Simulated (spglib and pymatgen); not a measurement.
## Cs2PdCl4 structure problem

```cif
data_Cl4Cs2Pd
_chemical_formula_sum 'Cs2 Pd1 Cl4'
_space_group_name_H-M_alt 'P4/mmm'
_space_group_IT_number 123
_space_group_name_Hall '-P 4 2'
_cell_length_a 7.50923
_cell_length_b 7.50923
_cell_length_c 4.67350
_cell_angle_alpha 90.000
_cell_angle_beta 90.000
_cell_angle_gamma 90.000
loop_
_atom_site_label
_atom_site_type_symbol
_atom_site_symmetry_multiplicity
_atom_site_Wyckoff_symbol
_atom_site_fract_x
_atom_site_fract_y
_atom_site_fract_z
_atom_site_occupancy
Cs1 Cs 2 e 0.00000 0.50000 0.50000 1
Pd1 Pd 1 a 0.00000 0.00000 0.00000 1
Cl1 Cl 4 j 0.21866 0.21866 0.00000 1
```

### Question
Treat the ions as point charges Cs +1, Pd +2, Cl -1: what are the Madelung potentials and the lattice sum per formula unit?

### Answer
Ewald energy -40.71 eV per Cs2PdCl4 (-3928 kJ/mol). Potentials: Cs (2e) -7.20 V, Pd (1a) -15.74 V, Cl (4j) 8.88 V (zero of potential: the cell average). This is the point-charge term alone, without repulsion, polarisation or covalency.

The structure is the DFT-relaxed one (GGA, GGA+U or r2SCAN) of Materials Project entry mp-1078085. By spglib and pymatgen, symprec 0.01 Å.
